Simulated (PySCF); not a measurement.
Gas-phase reaction: 2 AlOH + HOCl = Al(OH)3 + AlCl

Energies from PySCF (xtb for GFN2), thermal terms from the rigid-rotor harmonic-oscillator model, ideal gas at 1 bar. † marks an energy on the PBE0/def2-TZVP geometry and frequencies; other levels use their own. All species are closed-shell singlets. Al(OH)3: computed as isolated molecules; such fragments, hydroxides, amides, oligomers or adducts are transient or little studied in the gas.

```csv
level,"ΔH°(298 K), kJ"
BLYP/def2-TZVP†,(withheld)
GFN2-xTB,-560
PBE/def2-SVP,-561
PBE0/def2-QZVP†,(withheld)
PBE0/def2-TZVP,(withheld)
r2SCAN/def2-TZVP†,-616
```

**Question.** Some entries are withheld; supply them.

**Answer.** 
- BLYP/def2-TZVP†, ΔH°(298 K), kJ: -550
- PBE0/def2-QZVP†, ΔH°(298 K), kJ: -590
- PBE0/def2-TZVP, ΔH°(298 K), kJ: -589
